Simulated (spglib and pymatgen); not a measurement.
Space group Pnma (No. 62); a = 10.3724 Å, b = 4.9326 Å, c = 20.1009 Å, α = 90.00°, β = 90.00°, γ = 90.00°

```tsv
atom	site	symmetry	x	y	z
Rb	4c	.m.	0.0803	0.2500	0.7119
Rb	4c	.m.	0.2558	0.2500	0.4578
Ag	4c	.m.	0.1374	0.2500	0.1362
I	4c	.m.	0.1856	0.2500	0.2766
I	4c	.m.	0.3799	0.2500	0.0707
I	4c	.m.	0.0050	0.7500	0.1027
```

Task: Decompose the zone-centre vibrations into irreducible representations and say which are IR or Raman active.

Result: Point group mmm, 24 atoms in the primitive cell, 72 modes. Γ = 12Ag + 6B1g + 12B2g + 6B3g + 6Au + 12B1u + 6B2u + 12B3u. Acoustic: B1u + B2u + B3u. IR active: 11B1u + 5B2u + 11B3u. Raman active: 12Ag + 6B1g + 12B2g + 6B3g. Silent: 6Au. (Labels as in phonopy's character tables, standard setting.)

Task: State what symmetry allows for the dielectric, piezoelectric and elastic tensors.

Result: 
```
Property                                                                               Result
------------------------  -------------------------------------------------------------------
Point group                                                                               mmm
Centre of inversion                                                                       yes
Chiral (Sohncke) group                                                                     no
Spontaneous polarisation                                                            forbidden
Dielectric tensor                                       3 independent; non-zero ε11, ε22, ε33
Piezoelectric tensor                                                                 all zero
Elastic tensor            9 independent; non-zero C11, C12, C13, C22, C23, C33, C44, C55, C66
```

(Cartesian frame: a along x, b in the xy plane; Voigt indices.)

Structure: Materials Project mp-23399, relaxed with DFT. By spglib and pymatgen, symprec 0.01 Å.
